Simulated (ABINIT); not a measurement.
A self-consistent single point of ZrC (I4mm, 2 atoms in the cell) with ABINIT.

Method of the run: PBE, PAW (JTH v2.0 PBE PAW) (plane waves; ABINIT 10.0.3).

```xyz
2
Lattice="0.0000 2.3571 2.3571 2.3571 0.0000 2.3571 2.3571 2.3571 0.0000" Properties=species:S:1:pos:R:3 pbc="T T T"
Zr     0.0000     0.0000     0.0500
C      2.3571     2.3571     2.3571
```

Reference input (self-consistent single point, DFT, PBE, plane waves, PAW (JTH v2.0 PBE PAW)): pseudos = [Zr.GGA_PBE-JTH.xml, C.GGA_PBE-JTH.xml]; ecut = 21 Ha; pawecutdg = 42 Ha; occopt = 3; tsmear = 0.00367493 Ha; ngkpt = 6 6 6; nshiftk = 1; shiftk = 0 0 0; potentials = JTH v2.0 PBE PAW; nband = 13; kptopt = 1; nstep = 50. This run's input differs from it in these lines:

```diff
@@ -19,6 +19,6 @@
 occopt 3
-tsmear 0.00367493
+tsmear 0.00073499
 nband 13
 kptopt 1
-ngkpt 6 6 6
+ngkpt 16 16 16
 nshiftk 1
```

Output (repeated stretches shortened):

```
--- !BeginCycle
solver: {iscf: 17, nstep: 50, nline: 4, wfoptalg: 10, }
tolerances: {tolvrs: 1.00E-12, }
...

     iter   Etot(hartree)      deltaE(h)  residm     nres2
 ETOT  1  -53.340587978183    -5.334E+01 5.436E-01 4.419E+01
 ETOT  2  -53.355156589332    -1.457E-02 7.700E-02 1.944E+01
 ETOT  3  -53.320206453828     3.495E-02 1.539E-02 8.641E-01
 ETOT  4  -53.320492127805    -2.857E-04 7.552E-03 3.482E-02
 ETOT  5  -53.320425571720     6.656E-05 2.386E-03 1.540E-03
   [... 3 lines left out ...]
 ETOT  9  -53.320427904764     2.195E-10 5.859E-05 7.143E-08
 ETOT 10  -53.320427904734     2.940E-11 5.992E-05 3.683E-10
 ETOT 11  -53.320427904753    -1.912E-11 2.588E-05 3.731E-11
 ETOT 12  -53.320427904756    -2.828E-12 2.646E-05 2.694E-13
 At SCF step   12       nres2   =  2.69E-13 < tolvrs=  1.00E-12 =>converged.

 Cartesian components of stress tensor (hartree/bohr^3)
  sigma(1 1)=  3.48881175E-05  sigma(3 2)=  0.00000000E+00
  sigma(2 2)=  3.48881175E-05  sigma(3 1)=  0.00000000E+00
  sigma(3 3)=  1.53539885E-05  sigma(2 1)=  0.00000000E+00

 ----iterations are completed or convergence reached----

 reduced coordinates (array xred) for    2 atoms
       0.010606000046      0.010606000046      0.989394004336
       0.500000002191      0.500000002191      0.500000002191
 cartesian forces (eV/Angstrom) at end:
    1     -0.00000000000000     0.00000000000000    -0.32485839058558
    2      0.00000000000000    -0.00000000000000     0.32485839058558
 frms,max,avg= 1.8755708E-01 3.2485839E-01   0.000E+00  0.000E+00  1.420E-04 e/A
   [... lines left out ...]
 Fermi (or HOMO) energy (eV) =  11.52116   Average Vxc (eV)= -12.16225
   [... lines left out ...]
'-kT*entropy'       : -1.91848730224232E-05
total_energy        : -5.33204283621032E+01
total_energy_eV     : -1.45092264374082E+03
...

-Cartesian components of stress tensor (GPa)         [Pressure= -8.3487E-01 GPa]
- sigma(1 1)=  1.02644368E+00  sigma(3 2)=  0.00000000E+00
- sigma(2 2)=  1.02644368E+00  sigma(3 1)=  0.00000000E+00
- sigma(3 3)=  4.51729861E-01  sigma(2 1)=  0.00000000E+00

 Calculation completed.
```

The run converged in 12 iterations. 

The starting cell has typed, rounded lattice constants, without a prior relaxation at this level. Its lattice was rescaled by up to half a per cent. One atom was moved a little off its site on purpose.

These are the values that this program gave, and no reference: the one-centre exchange-correlation terms come from a truncated expansion.

Cost on one core of a shared machine: roughly 3 min.
